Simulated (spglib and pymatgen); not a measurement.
# Cd5Au3: one structure

A powder of Cd$_{5}$Au$_{3}$ is tetragonal.

Simulated powder pattern, Cu Kα, λ = 1.54184 Å (kinematic, ideal powder, no thermal factors, no anomalous dispersion; the 18 strongest lines at most, above 1 %, up to 2θ = 90°):

```tsv
2θ (°)	I/Imax (%)
24.60	19
26.09	16
32.79	18
34.13	28
35.25	11
36.88	63
37.22	63
38.10	100
40.61	28
47.34	17
48.34	27
48.91	20
49.18	10
62.08	24
70.65	14
71.88	21
74.54	11
80.86	13
```

**Question.** Assign Miller indices and find the cell.

**Answer.** Centring I, a = b = 10.8021 Å, c = 5.4623 Å, α = β = γ = 90.00°. Lines: 24.60° (211), 26.09° (310), 32.79° (002), 34.13° (321), 35.25° (330), 36.88° (202), 37.22° (420), 38.10° (411), 40.61° (222), 47.34° (402), 48.34° (521), 48.91° (332), 49.18° (530), 62.08° (413), 70.65° (712)+(552), 71.88° (642), 74.54° (660), 80.86° (424). The structure behind the pattern has space group I4/mcm (No. 140); the lines alone need not fix it.

Structure: Materials Project mp-30371, relaxed with DFT. Worked out with spglib and pymatgen to 0.01 Å.
